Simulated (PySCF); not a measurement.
Gas-phase reaction: SiF(OH)₃ + 3 SiHCl₃ = 3 SiCl₃OH + SiH₃F

Computed with PySCF (xtb for GFN2) and rigid-rotor harmonic-oscillator thermochemistry at 1 bar. † marks an energy on the PBE0/def2-TZVP geometry and frequencies; other levels use their own. CCSD(T) freezes the core. 6-31G* has spherical d functions here. All species are closed-shell singlets. No R ln 2 is added for the mirror-image form of SiF(OH)₃. SiF(OH)₃, SiCl₃OH: computed as isolated molecules; such fragments, hydroxides, amides, oligomers or adducts are transient or little studied in the gas. CCSD(T) isn't extrapolated to the basis-set limit; its ΔH°(298 K) is 25.3 kJ in def2-SVP and 31.4 kJ in def2-TZVPP. The harmonic model lacks anharmonicity and excited electronic states, which grow with temperature; levels with a mode under 35 cm⁻¹ are left out. Internal rotation in SiF(OH)₃, SiCl₃OH is treated as a harmonic vibration of one conformer, which makes the entropy rough.

ΔH° and ΔS° at 298 K: BLYP/def2-TZVP† 36 kJ, 24 J/K; CCSD(T)/def2-TZVPP† 31 kJ, 24 J/K; GFN2-xTB 78 kJ, 29 J/K; HF/6-31G* 40 kJ, 13 J/K; M06-2X/def2-TZVP† 37 kJ, 24 J/K.

**Question.** With the heat capacities included, give log10 K (1 bar) at 500, 1000, 1200, 1600, 2000 K from BLYP/def2-TZVP†, CCSD(T)/def2-TZVPP†, GFN2-xTB, HF/6-31G*, M06-2X/def2-TZVP†.

**Answer.** 
```json
[
 {"T (K)": "500", "BLYP/def2-TZVP†": "-2.4", "CCSD(T)/def2-TZVPP†": "-2.0", "GFN2-xTB": "-6.6", "HF/6-31G*": "-3.5", "M06-2X/def2-TZVP†": "-2.6"},
 {"T (K)": "1000", "BLYP/def2-TZVP†": "-0.5", "CCSD(T)/def2-TZVPP†": "-0.3", "GFN2-xTB": "-2.5", "HF/6-31G*": "-1.3", "M06-2X/def2-TZVP†": "-0.6"},
 {"T (K)": "1200", "BLYP/def2-TZVP†": "-0.2", "CCSD(T)/def2-TZVPP†": "0.0", "GFN2-xTB": "-1.8", "HF/6-31G*": "-1.0", "M06-2X/def2-TZVP†": "-0.2"},
 {"T (K)": "1600", "BLYP/def2-TZVP†": "0.2", "CCSD(T)/def2-TZVPP†": "0.4", "GFN2-xTB": "-0.9", "HF/6-31G*": "-0.5", "M06-2X/def2-TZVP†": "0.2"},
 {"T (K)": "2000", "BLYP/def2-TZVP†": "0.5", "CCSD(T)/def2-TZVPP†": "0.6", "GFN2-xTB": "-0.4", "HF/6-31G*": "-0.2", "M06-2X/def2-TZVP†": "0.4"}
]
```
